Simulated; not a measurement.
# How a calculation on Hf2SiMo3 (P6_3/mmc, 12 atoms in the cell) responds to its settings

```yaml
crystal:
  lattice:
    - [5.31989, 0.00000, 0.00000]
    - [-2.65995, 4.60716, 0.00000]
    - [0.00000, 0.00000, 8.63082]
  atoms:
    - { symbol: Hf, position: [0.66667, 0.33333, 0.93674] }
    - { symbol: Hf, position: [0.33333, 0.66667, 0.06326] }
    - { symbol: Hf, position: [0.33333, 0.66667, 0.43674] }
    - { symbol: Hf, position: [0.66667, 0.33333, 0.56326] }
    - { symbol: Si, position: [0.00000, 0.00000, 0.00000] }
    - { symbol: Si, position: [0.00000, 0.00000, 0.50000] }
    - { symbol: Mo, position: [0.17022, 0.34043, 0.75000] }
    - { symbol: Mo, position: [0.82978, 0.65957, 0.25000] }
    - { symbol: Mo, position: [0.82978, 0.17022, 0.25000] }
    - { symbol: Mo, position: [0.17022, 0.82978, 0.75000] }
    - { symbol: Mo, position: [0.65957, 0.82978, 0.75000] }
    - { symbol: Mo, position: [0.34043, 0.17022, 0.25000] }
```

Base run A: LDA (PW92), default PAW files made with PBE, self-consistent single point.

Its settings: kpoints.mp_grid.grid = 6 6 3; hamiltonian.xc = lda; hamiltonian.pseudopotentials = {kind: paw} (the program's default PAW files); scf.occupations.method = fermi_dirac; scf.occupations.width = 0.0073 Ry.

The starting cell comes from a database of computed structures (which also holds hypothetical and non-ambient phases and stackings), without a prior relaxation at this level. Its lattice was rescaled by a random factor within 2.5 % of one. Spin polarisation is off. In the base run, with a pressure of about -13 GPa the cell is away from its equilibrium volume at this level. The program's pressure includes its estimate of the finite-basis (Pulay) stress.

```csv
run,change,pressure (GPa),largest force (eV/Å),rough core time (s)
A,base,-12.63,0.179,10
B,magnetization.noncollinear: default → true; magnetization.spin_orbit: default → true [LDA (PW92) with spin-orbit coupling],-12.76,0.181,100
C,hamiltonian.pseudopotentials: {kind: paw} (the program's default PAW files) → {kind: paw_fr}; magnetization.noncollinear: default → true; magnetization.spin_orbit: default → false,-12.63,0.179,100
D,hamiltonian.xc: lda → pbesol; magnetization.noncollinear: default → true; magnetization.spin_orbit: default → true [PBEsol with spin-orbit coupling],-8.71,0.151,100
```

Run B against A: The pressure goes from -12.63 to -12.76 GPa and the largest force moves little (0.179 to 0.181 eV/Å).

Run D against A: The pressure goes from -12.63 to -8.71 GPa and the largest force goes from 0.179 to 0.151 eV/Å.

Run C against A: The pressure stays at -12.63 GPa and the largest force stays at 0.179 eV/Å.

Keys are those of the program.
